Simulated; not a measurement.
# How the conductance of Cu/C/Cu changes with thickness, part 3 of 6

Wanted: T(E), the conductance and its decay constant for Cu/C/Cu. Both electrodes are Cu fcc(001); the barrier is C diamond(001) (C and C faces). In the first transport cell, after relaxation, the nearest pair of electrode and barrier is Cu–C at 2.35 Å, at a slant, at the lower face and Cu–C at 2.35 Å, at a slant, at the upper one. All share a net of side 2.524 Å, which strains the lower electrode by -1.7 % and the barrier by +0.0 %, against typed lattice constants near PBE's. The first steps treat the bulk electrodes alone.

PBE DFT, plane waves, PAW files (the session's first sound run).

So far. Step 3 (Relaxing the interfaces): The largest force component on a free atom ends at 0.014 eV/Å. The work functions of the outer faces are 4.59 and 4.59 eV.

### 4. T(E) of the junction

This step: PBE DFT, plane waves, PAW files; ballistic transmission by layer matching between semi-infinite leads.

System of this step: Cu/C/Cu. The cell holds 33 atoms: 22 Cu and 11 C. Its edges and angles: a = 2.524 Å, b = 2.524 Å, c = 63.135 Å, α = 90.0°, β = 90.0°, γ = 90.0°. Regions: left electrode, 11 atoms (11 Cu); barrier, 11 atoms (11 C); right electrode, 11 atoms (11 Cu). Vacuum lies along c.

The relaxed core is set between ideal electrode layers (this cell holds 11 atomic planes between the electrodes; where that differs from the relaxed slab, whole periods were copied in or cut out without a new relaxation), which the solver continues as semi-infinite leads. A wide energy window on a coarse mesh (14×14) shows where the Fermi level lies against the barrier's bands; the projected density of states shows how far the metals' states reach in.

input.yaml

```yaml
crystal:
  lattice:
    - [2.524, 0.0, 0.0]
    - [0.0, 2.524, 0.0]
    - [0.0, 0.0, 63.1353989131]
  atoms:
    - { symbol: Cu, position: [0.0, 0.0, 0.1108728244] }
    - { symbol: Cu, position: [0.5, 0.5, 0.1402175622] }
    - { symbol: Cu, position: [0.0, 0.0, 0.1695622999] }
    - { symbol: Cu, position: [0.5, 0.5, 0.1989070377] }
    - { symbol: Cu, position: [0.0, 0.0, 0.2282517754] }
    - { symbol: Cu, position: [0.5, 0.5, 0.2575965132] }
    - { symbol: Cu, position: [0.0, 0.0, 0.2869412509] }
    - { symbol: Cu, position: [0.5, 0.5, 0.3162859887] }
    - { symbol: Cu, position: [0.0, 0.0, 0.3456307264] }
    - { symbol: Cu, position: [0.5, 0.5, 0.3749754641] }
    - { symbol: Cu, position: [0.0, 0.0, 0.4052753493] }
    - { symbol: C, position: [0.5, 0.5, 0.4295144668] }
    - { symbol: C, position: [0.0, 0.5, 0.4430323875] }
    - { symbol: C, position: [0.0, 0.0, 0.4576372555] }
    - { symbol: C, position: [0.5, 0.0, 0.4716771881] }
    - { symbol: C, position: [0.5, 0.5, 0.4858574675] }
    - { symbol: C, position: [0.0, 0.5, 0.4999978251] }
    - { symbol: C, position: [0.0, 0.0, 0.5141382115] }
    - { symbol: C, position: [0.5, 0.0, 0.5283185828] }
    - { symbol: C, position: [0.5, 0.5, 0.5423586427] }
    - { symbol: C, position: [0.0, 0.5, 0.5569637393] }
    - { symbol: C, position: [0.0, 0.0, 0.5704819232] }
    - { symbol: Cu, position: [0.5, 0.5, 0.5947231306] }
    - { symbol: Cu, position: [0.0, 0.0, 0.6250245359] }
    - { symbol: Cu, position: [0.5, 0.5, 0.6543692736] }
    - { symbol: Cu, position: [0.0, 0.0, 0.6837140113] }
    - { symbol: Cu, position: [0.5, 0.5, 0.7130587491] }
    - { symbol: Cu, position: [0.0, 0.0, 0.7424034868] }
    - { symbol: Cu, position: [0.5, 0.5, 0.7717482246] }
    - { symbol: Cu, position: [0.0, 0.0, 0.8010929623] }
    - { symbol: Cu, position: [0.5, 0.5, 0.8304377001] }
    - { symbol: Cu, position: [0.0, 0.0, 0.8597824378] }
    - { symbol: Cu, position: [0.5, 0.5, 0.8891271756] }
kpoints:
  mp_grid: { grid: [10, 10, 1] }
scf:
  occupations: { method: fermi_dirac, width: 0.1 }
  max_iter: 150
hamiltonian:
  xc: pbe
output:
  transmission:
    kmesh: [14, 14]
    e_range: [-2, 3]
    de: 0.1
    leads: [[4, 5], [27, 28]]
  dos: { projected: true, e_range: [-6, 5], de: 0.05 }
  write_potential: true
  write_density: true
  volumetric_format: npy
  elf: true
```

Launch:

```
$ dft run input.yaml --threads 4 --pin off --max-ram 12288MiB --backend cpu --events-out ev --progress --plain --runs-dir out
```

Numbers of over 12 decimals in the logs are rounded to 6 here.

Output:

```text
Warning: the atoms were moved onto the symmetric positions of the space group found under crystal.symmetry.tolerance 1.0e-5 (fractional; no operation is sought that the atoms, as they stand in a round, miss by more than twice it, and no atom is moved by as much as it), and the run uses the moved positions. Before a round's move an operation carried an atom to 1.83e-4 Å from where it should land, the largest such dist [...]
[...]
Crystal: 33 atoms, lattice volume = 402.209 Å³
Basis set: ecut = 420 eV, 7835 PW (Γ)
Bands: 278, of which v1, the nominal top of the filled ones, is band 231 counted from 1 (230 counted from 0)
Symmetry: 8 space group operations
[...]
k-points: 21 of 100
[...]
SCF iter   1: F=—  HF=-148506.702967 eV  |F-HF|=—  |Δ(HF+E_count)|=         —  Δρ=1.11e-2  dr2=1.92e1  ethr=1.77e-3  ⟨swp⟩=6.0  Hψ=21263  notcnv=0  defer=259
[...]
SCF iter  11: F=-148506.537076 eV  HF=-148506.537076 eV  |F-HF|=2.31e-8  |Δ(HF+E_count)|=   2.24e-8  Δρ=2.55e-6  dr2=4.47e-8  ethr=2.16e-11  ⟨swp⟩=12.0  Hψ=25224  notcnv=0
SCF 1 converged in 11 iterations: F = -148506.537076 eV  dr2 = 4.47e-8
[...]
transmission: 374 of 3712 steps passed
transmission: 746 of 3712 steps passed
[...]
transmission: 3712 of 3712 steps passed
WARN: The output density's exchange-correlation potential varies sharply where the density is thin. Do not read a vacuum level from v_tot or v_xc, or from such a field of the output density. On a cell that repeats whose density bears no net charge and no dipole along the vacuum's axis use v_es (v_loc + v_h of the components); under efield.dipole_correction with no amplitude use v_es + v_field, which holds any externa [...]
SCF converged after 11 iterations
Free energy (F): -148506.537076 eV
[...]
Internal energy: -148506.216275 eV  (E = F + TS)
E sigma→0 (E₀):  -148506.376675 eV
Entropy (-TS):   -0.320802 eV (-9.721 meV/atom)
Fermi energy:    12.108244 eV
[...]
--- Band table (eV; the first three rows and the last of 21) ---
  k-point 0: bands = [... 227 lower, 10.6324, 10.6324, 10.6507, 10.6507, 10.6594, 10.6594, 10.6766, 10.6766, ... 43 higher]
  k-point 1: bands = [... 227 lower, 10.5898, 10.6046, 10.6178, 10.6568, 10.6682, 10.6683, 10.7368, 11.1139, ... 43 higher]
  k-point 2: bands = [... 227 lower, 10.5589, 10.5591, 10.6361, 10.6361, 10.7068, 11.0803, 11.2431, 11.8198, ... 43 higher]
  k-point 20: bands = [... 227 lower, 14.5255, 14.5964, 14.6005, 15.2085, 15.2341, 15.3581, 15.3695, 15.9926, ... 43 higher]
--- Transmission ---
  basis      : 57 plane waves across, 58 finite elements along
  points     : 64, standing for a mesh of 14 x 14
  energies   : 51 from -2.000000 to 3.000000 eV about the Fermi level, 0.100000 eV apart; the leads are filled to 0.000000 eV, and channels, transmission and decay are at 0.000000 eV
  crystal 0  : Cu1, at the sites [4, 5], period 1.8527 Å, over 18.53 Å; its Hamiltonian steps by up to 7.6 meV
    offset         : up to 0.0000 Å between an atom of the period and one for which it stands
    channels       : 8.418367e-1 a spin
    conductance    : none, the energies end too early or step too widely for 300 K: set another output.transmission.e_range or a lower de, or, where they end at an eighth of basis.ecutwfc, a higher one
    slowest decay  : 0.1726 /Å at (0.1429, 0.5000)
[...]
channels       : 8.418367e-1 a spin
[...]
slowest decay  : 0.1748 /Å at (0.5000, 0.1429)
  junction   : crystal 0 to crystal 1, 16.04 to 46.64 Å
    transmission   : 2.205918e-3 a spin
[...]
```

Elapsed: 2.9 min, on 4 threads of Intel Xeon Platinum 8375C at 2.90GHz (Ice Lake), shared host; peak memory 3.9 GiB; 11 min of CPU time.

The column dr2 measures how far the density is from self-consistency, as an energy; F and HF (Harris–Foulkes) agree once it is small.

This step gave:

* free energy: -148506.5371 eV
* Fermi energy: 12.11 eV
* level to which the leads are filled: 0 eV from the Fermi level
* transmission at the Fermi level (a spin, zone mean): 0.002206
* channels of the lower lead: 0.8418
* channels of the upper lead: 0.8418
* potential step in the lower lead: 7.6 meV
* potential step in the upper lead: 7.2 meV

One spin. Table of transmission, zone mean by energy, zero at the Fermi level:

energy (eV), log10 transmission, zone mean and a bar from the least value:
```
    -2.00       -0.8 ##############################
    -1.90       -0.8 #############################
    -1.70       -1.0 ############################
    -1.60       -1.2 ###########################
    -1.50       -1.3 ##########################
    -1.30       -1.6 #######################
    -1.20       -1.7 ######################
    -1.10       -1.8 #####################
    -0.90       -2.0 ###################
    -0.80       -2.2 ##################
    -0.60       -2.5 ###############
    -0.50       -2.6 ##############
    -0.40       -2.4 ###############
    -0.20       -2.9 ###########
    -0.10       -3.0 ###########
     0.00       -2.7 #############
     0.20       -1.8 #####################
     0.30       -2.6 ##############
     0.40       -3.2 #########
     0.60       -3.4 #######
     0.70       -3.3 #######
     0.80       -3.0 ##########
     1.00       -1.7 #####################
     1.10       -2.5 ###############
     1.20       -3.1 ##########
     1.40       -3.5 ######
     1.50       -3.5 ######
     1.60       -3.1 #########
     1.70       -1.9 ####################
     1.80       -2.2 ##################
     1.90       -1.8 #####################
     2.10       -4.1 #
     2.20       -4.1 
     2.30       -4.1 
     2.50       -3.9 ##
     2.60       -3.7 ####
     2.70       -3.6 #####
     2.90       -3.3 #######
     3.00       -3.2 ########
```

One spin. Table of open channels, zone mean by energy, zero at the Fermi level:

```tsv
energy (eV)	lower lead	upper lead
-2.00	1.94	1.94
-1.80	2.31	2.31
-1.70	2.06	2.02
-1.50	0.944	0.944
-1.30	0.658	0.658
-1.10	0.740	0.740
-1.00	0.740	0.740
-0.80	0.781	0.781
-0.60	0.821	0.821
-0.40	0.862	0.862
-0.30	0.903	0.903
-0.10	0.842	0.842
0.00	0.842	0.842
0.10	0.883	0.883
0.20	0.883	0.883
0.40	0.923	0.923
0.60	0.944	0.944
0.80	0.944	0.944
0.90	0.944	0.944
1.10	0.980	0.980
1.30	0.918	0.918
1.40	0.898	0.898
1.60	0.857	0.857
1.80	0.847	0.847
2.00	0.888	0.888
2.10	0.888	0.888
2.30	0.827	0.827
2.50	0.806	0.806
2.70	0.847	0.847
2.80	0.806	0.806
3.00	0.745	0.745
```

Transmission over k1 and k2. At 0.0000 eV from the Fermi level; zeros and values more than six decades under the largest are shown at that floor.

log10 of the mean of each cell; the least values stand at a floor. Values, 12 rows by 14 columns:
```
-7.6 -5.6 -4.3 -1.7 -4.5 -4.6 -4.1 -3.8 -4.1 -4.6 -4.5 -1.7 -4.3 -5.6
-7.6 -2.2 -3.7 -2.1 -5.0 -3.7 -2.9 -2.8 -2.9 -3.7 -5.0 -2.1 -3.7 -2.2
-7.6 -1.9 -3.9 -1.8 -3.4 -3.2 -2.6 -2.4 -2.6 -3.2 -3.4 -1.8 -3.9 -1.9
-7.6 -4.8 -4.0 -3.8 -3.0 -3.3 -2.6 -2.4 -2.6 -3.3 -3.0 -3.8 -4.0 -4.8
-7.6 -4.2 -4.0 -2.5 -3.5 -2.5 -2.5 -2.7 -2.5 -2.5 -3.5 -2.5 -4.0 -4.2
-7.6 -3.7 -4.9 -2.2 -4.0 -2.2 -3.5 -2.4 -3.5 -2.2 -4.0 -2.2 -4.9 -3.7
-7.6 -4.1 -4.1 -2.5 -3.7 -2.4 -2.6 -3.0 -2.6 -2.4 -3.7 -2.5 -4.1 -4.1
-7.6 -4.9 -3.9 -3.7 -3.0 -3.4 -2.5 -2.3 -2.5 -3.4 -3.0 -3.7 -3.9 -4.9
-7.6 -2.0 -4.0 -2.0 -3.3 -3.2 -2.8 -2.6 -2.8 -3.2 -3.3 -2.0 -4.0 -2.0
-7.6 -2.0 -3.6 -2.0 -5.0 -3.7 -2.8 -2.6 -2.8 -3.7 -5.0 -2.0 -3.6 -2.0
-7.6 -5.3 -4.1 -1.8 -4.5 -4.3 -4.1 -3.9 -4.1 -4.3 -4.5 -1.8 -4.1 -5.3
-7.6 -7.6 -5.6 -2.5 -5.3 -6.4 -4.9 -4.6 -4.9 -6.4 -5.3 -2.5 -5.6 -7.6
```
Columns: k1 (b1) from -0.5 to 0.429; rows upwards: k2 (b2) from -0.5 to 0.429.

Open channels of the lower lead over k1 and k2. At 0.0000 eV from the Fermi level.

Ten even steps from '0' (0.00) to '9' (1.00):
```
00999999999990
09999999999999
09999999999999
09999999999999
09999999999999
09999999999999
09999999999999
09999999999999
09999999999999
09999999999999
09999999999999
09999999999999
00999999999990
00000000000000
```
Columns: k1 (b1) from -0.5 to 0.429; rows upwards: k2 (b2) from -0.5 to 0.429.

Projected DOS an atom over height of the atomic layer and energy from the Fermi level. Layers: Cu Cu Cu Cu Cu Cu Cu Cu Cu Cu Cu C C C C C C C C C C C Cu Cu Cu Cu Cu Cu Cu Cu Cu Cu Cu; projections on atoms miss part of the total, and the computed bands can run out at the top of the range; a column is the mean of 3 neighbouring layers, the last of those left over.

Values in states/eV, 22 rows by 11 columns, each cell a mean:
```
0.12 0.16 0.12 0.10 0.12 0.16 0.12 0.10 0.12 0.16 0.12
0.13 0.16 0.14 0.11 0.08 0.09 0.08 0.11 0.14 0.16 0.13
0.16 0.05 0.08 0.14 0.05 0.04 0.05 0.14 0.08 0.05 0.16
0.10 0.06 0.08 0.16 0.02 0.01 0.02 0.16 0.08 0.06 0.10
0.08 0.08 0.08 0.23 0.03 0.01 0.03 0.23 0.08 0.08 0.08
0.10 0.10 0.08 0.25 0.04 0.02 0.04 0.25 0.08 0.10 0.10
0.15 0.13 0.12 0.16 0.01 0.00 0.01 0.16 0.12 0.13 0.15
0.16 0.13 0.13 0.22 0.02 0.01 0.02 0.22 0.13 0.13 0.16
0.22 0.18 0.18 0.24 0.02 0.00 0.02 0.24 0.18 0.18 0.22
0.24 0.23 0.24 0.25 0.02 0.00 0.02 0.25 0.24 0.23 0.24
0.28 0.30 0.30 0.30 0.02 0.01 0.02 0.30 0.30 0.30 0.28
0.33 0.31 0.31 0.41 0.03 0.01 0.03 0.41 0.31 0.31 0.33
1.00 0.64 0.65 0.69 0.05 0.03 0.05 0.69 0.65 0.64 1.00
4.52 3.95 3.94 2.20 0.09 0.07 0.09 2.20 3.94 3.95 4.52
3.71 3.33 3.27 2.52 0.11 0.11 0.11 2.52 3.27 3.33 3.71
3.24 3.30 3.34 2.37 0.15 0.18 0.15 2.37 3.34 3.30 3.24
2.78 3.18 3.16 2.06 0.21 0.19 0.21 2.06 3.16 3.18 2.78
1.86 2.08 2.10 1.66 0.27 0.26 0.27 1.66 2.10 2.08 1.86
1.70 1.85 1.86 1.25 0.34 0.35 0.34 1.25 1.86 1.85 1.70
0.84 1.06 1.06 0.70 0.34 0.36 0.34 0.70 1.06 1.06 0.84
0.38 0.46 0.47 0.54 0.28 0.32 0.28 0.54 0.47 0.46 0.38
0.23 0.27 0.27 0.26 0.32 0.39 0.32 0.26 0.27 0.27 0.23
```
Columns: height of the atomic layer (Å) from 8.85 to 54.3 (not evenly spaced); rows upwards: energy from the Fermi level (eV) from -6 to 5.05.

Valence density in the ca plane at fractional y = 0.500, with atoms of Cu and C within 0.2 Å of it. It is the smooth field of the valence electrons, not physical close to the nuclei.

Values in e/Å³, 5 rows by 16 columns, each cell a mean:
```
 0  0  1  1  0  1  1  0  1  0  0  0  1  0  0  0
 0  1  1  0  0  1  1  0  8  4  0  0 11  1  0  1
 0  1  1  0  0  2  1  0 20  9  0  0 27  3  0  2
 0  1  1  0  0  1  1  0  3  2  0  0  4  1  0  1
 0  0  1  1  0  1  2  0  0  0  0  0  0  0  0  0
```
Columns run along c (16.0 Å, from fractional 0.46 to 0.71 of the cell), rows up along a (2.5 Å). Atoms in or near the plane, at fractional coordinates: C at (0.49, 0.50), C at (0.50, 0.00), C at (0.54, 0.50), C at (0.56, 0.00), Cu at (0.59, 0.50), Cu at (0.65, 0.50).

Electrostatic potential energy in the ca plane at fractional y = 0.500, with atoms of Cu and C within 0.2 Å of it. With pseudopotentials it is smooth inside the atoms' cores, unlike the true potential.

Values in eV, 5 rows by 16 columns, each cell a mean:
```
 11  10 -19  -8  12   5 -30   9   4   8  12  12   3  11  12  11
 12 -10 -13   9  10 -25   2  11 -23 -12  14  10 -31  -1  14   0
 12 -22 -23  12   8 -45   3  12 -32 -20  14   8 -40  -7  14  -6
 12   0 -10   5  11  -8  -5  11 -13  -4  13  11 -18   4  13   5
 11  11 -27 -15  12   6 -43   7  10  11  12  13   9  12  12  12
```
Columns run along c (16.0 Å, from fractional 0.46 to 0.71 of the cell; values clipped at the 3rd and 97th percentile), rows up along a (2.5 Å). Atoms in or near the plane, at fractional coordinates: C at (0.49, 0.50), C at (0.50, 0.00), C at (0.54, 0.50), C at (0.56, 0.00), Cu at (0.59, 0.50), Cu at (0.65, 0.50).

ELF in the ca plane at fractional y = 0.500, with atoms of Cu and C within 0.2 Å of it. It is the smooth field of the valence electrons, not physical close to the nuclei.

Ten even steps from '0' (0.02) to '9' (0.91), each cell a mean:
```
41002684364000268335311111222222211122222222
20024798642002589854101121122222112212222221
00155488510025559841001353112222125421222212
00264046300036305620012695112221148721222213
00255267410026427730002574112222137521222212
10035799631013579853101222122222112211222211
30003796453001379545201111222222211112222221
51001561164000156126311112232222322223222232
```
Columns run along c (16.0 Å, from fractional 0.46 to 0.71 of the cell), rows up along a (2.5 Å). Atoms in or near the plane, at fractional coordinates: C at (0.49, 0.50), C at (0.50, 0.00), C at (0.54, 0.50), C at (0.56, 0.00), Cu at (0.59, 0.50), Cu at (0.65, 0.50).

At the Fermi level the transmission is 0.0022, as a zone mean for one spin on this coarse mesh. At the Fermi level the layers of this cell's barrier hold from 0.0040 to 0.33 states an eV and atom. In the worse lead the potential repeats within 7.6 meV, which the program lets pass.

[end of part 3 of 6]

[Logs are printed without paths, hosts, clocks, repeated set-up lines and the standing remarks that a program may print on its own settings, such as how far it seeks lower states.]

[Hosts, paths, dates, database ids (printed as entryN), source tags and the programs' standing remarks are cut or masked in the printed files.]
